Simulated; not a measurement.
**SiC (zinc blende, 3C), cut as [100] wire, round, centred on atom, 0.52 nm across**

Cell contents Si5C4H12 (21 atoms). Vacuum separates the object from its periodic images.

All values below come from PBE (plane waves to 420 eV, PAW).

k-points: Γ-centred 1×1×6 mesh; occupations: Fermi-Dirac, 0.020 eV; spin polarisation not allowed. Scalar-relativistic, no spin-orbit coupling.

 The relaxation kept the symmetry of its start, so a lower minimum of less symmetry isn't excluded. The period along the axis is held at the bulk value.

| Quantity | Value |
|---|---|
| electronic character | not metallic |
| Kohn-Sham band gap | 5.05 eV |
| character of the gap on the mesh and a band path of the cell's zone | direct |
| k-point of the valence-band top (reciprocal lattice units) | (0.000, 0.000, 0.000) |
| k-point of the conduction-band bottom (reciprocal lattice units) | (0.000, 0.000, 0.000) |
| depth of the highest filled level under the vacuum level | 6.62 eV |
| depth of the lowest empty level under the vacuum level | 1.57 eV |
| weight of the highest filled level on the outer atoms and the ending | 0.93 |
| weight of the lowest empty level on the outer atoms and the ending | 0.93 |
| electron mass at the zone centre | 1.5 mₑ along the axis |
| hole mass of the top band at the zone centre | 1.5 mₑ along the axis |
| excess energy per atom over the reference cells C2 and CSi and H2 (static energies, no zero-point motion, carbon counted as diamond, the carbon-rich limit) | 0.014 eV/atom |
| excess energy per length | 0.068 eV/Å |
| change of bonding against the cut | none |
| number of neighbours within 2.261 Å (ending not counted) | 2 for 4 atoms, 3 for 4 atoms, 4 for 1 atom |
| mean C-Si distance (least to greatest) | 1.888 Å (1.884 to 1.895) |
| cost of relaxation and final run | roughly 0.05 core-hours |
